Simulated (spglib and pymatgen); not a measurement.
Film: SmZn5, P6/mmm (No. 191), a = b = 5.2903 Å, c = 4.1966 Å, α = β = 90.00°, γ = 120.00°.

Substrate: Cu, Fm-3m (No. 225), a = b = c = 3.5774 Å, α = β = γ = 90.00°; face (110).

Problem. How well do low-index faces of SmZn5 match Cu (110)? Give a small common cell within about 3 % in length and 1 % in angle.

Solution. One answer among several that fit: lattice matching after Zur and McGill, cells up to 250 Å², about 3 % in length and 1 % in angle, strain as put on the film; geometry alone, chemistry at the interface ignored.

| film face | film meshes | substrate meshes | area (Å²) | side 1 (Å) | side 2 (Å) | angle (°) | strain 1 (%) | strain 2 (%) |
|---|---|---|---|---|---|---|---|---|
| (001) | none | – | – | – | – | – | – | – |
| (100) | 6 | 15 | 135.7 | 10.73 | 12.65 | 90.0 | +1.4 | +0.5 |
| (110) | 6 | 25 | 226.2 | 12.65 | 17.89 | 90.0 | +0.5 | -2.4 |
| (101) | 4 | 15 | 135.7 | 10.73 | 12.65 | 90.0 | +1.4 | +1.8 |

Cu: Structure: Materials Project mp-30, relaxed with DFT.

The structure is the DFT-relaxed one (GGA, GGA+U or r2SCAN) of Materials Project entry mp-567406. By spglib and pymatgen, symprec 0.01 Å.
